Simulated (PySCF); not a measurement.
FSi, SMILES [Si]F (connectivity only; charge and spin as stated), neutral, multiplicity 2. Atoms are numbered in the order given.

```xyz
2

Si     0.0000     0.0000    -0.6338
F      0.0000     0.0000     0.9860
```
Charge 0, spin multiplicity 2.

Geometry optimised at B3LYP-D3(BJ)/def2-TZVPD.

Method: B3LYP/pcH-1 (PySCF).

Unrestricted Kohn–Sham, ⟨S²⟩ = 0.753. Hyperfine tensors hold the contact and dipolar terms, without spin-orbit corrections.

Computed hyperfine couplings:
```json
[
 {"nucleus": "29Si no. 1", "A(iso) (MHz)": "-15.1", "A(iso) (G)": "-5.4", "dipolar principal values (MHz)": "-210.8, 102.8, 108.0"},
 {"nucleus": "19F no. 2", "A(iso) (MHz)": "95.3", "A(iso) (G)": "34.0", "dipolar principal values (MHz)": "-165.3, -142.2, 307.5"}
]
```
